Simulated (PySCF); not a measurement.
Gas-phase reaction: 2 SbF₃ + 3 I₂ → 2 SbI₃ + 6 F

Method: PySCF energies plus ideal-gas RRHO corrections (1 bar). † marks an energy on the PBE0/def2-TZVP geometry and frequencies. CCSD(T) freezes the core. Open shells (unrestricted): F (multiplicity 2, electronic degeneracy 6); the rest are closed-shell singlets. Spin-orbit splitting is ignored; it lowers the true energy and changes the entropy of F. I, Sb: scalar-relativistic def2 core potential, no spin-orbit coupling. CCSD(T) isn't extrapolated to the basis-set limit; its ΔH°(298 K) is 1594.2 kJ in def2-SVP and 1798.0 kJ in def2-TZVPP. The harmonic model lacks anharmonicity and excited electronic states, which grow with temperature; levels with a mode under 35 cm⁻¹ are left out. Soft modes under 120 cm⁻¹ make the harmonic entropy rough for SbI₃.

ΔH° and ΔS° at 298 K: BLYP/def2-TZVP† 1978 kJ, 377 J/K; CCSD(T)/def2-SVP† 1594 kJ, 377 J/K; CCSD(T)/def2-TZVPP† 1798 kJ, 377 J/K; HF/def2-TZVP† 1098 kJ, 377 J/K; M06-2X/def2-TZVP† 1901 kJ, 377 J/K.

### Question
With the heat capacities included, give log10 K (1 bar) at 500, 1000, 1200, 1400, 1600 K from BLYP/def2-TZVP†, CCSD(T)/def2-SVP†, CCSD(T)/def2-TZVPP†, HF/def2-TZVP†, M06-2X/def2-TZVP†.

### Answer
| T (K) | BLYP/def2-TZVP† | CCSD(T)/def2-SVP† | CCSD(T)/def2-TZVPP† | HF/def2-TZVP† | M06-2X/def2-TZVP† |
|---|---|---|---|---|---|
| 500 | -186.7 | -146.6 | -167.9 | -94.8 | -178.7 |
| 1000 | -82.9 | -62.8 | -73.5 | -36.9 | -78.8 |
| 1200 | -65.5 | -48.8 | -57.6 | -27.2 | -62.1 |
| 1400 | -53.1 | -38.7 | -46.3 | -20.2 | -50.2 |
| 1600 | -43.7 | -31.2 | -37.8 | -15.0 | -41.2 |
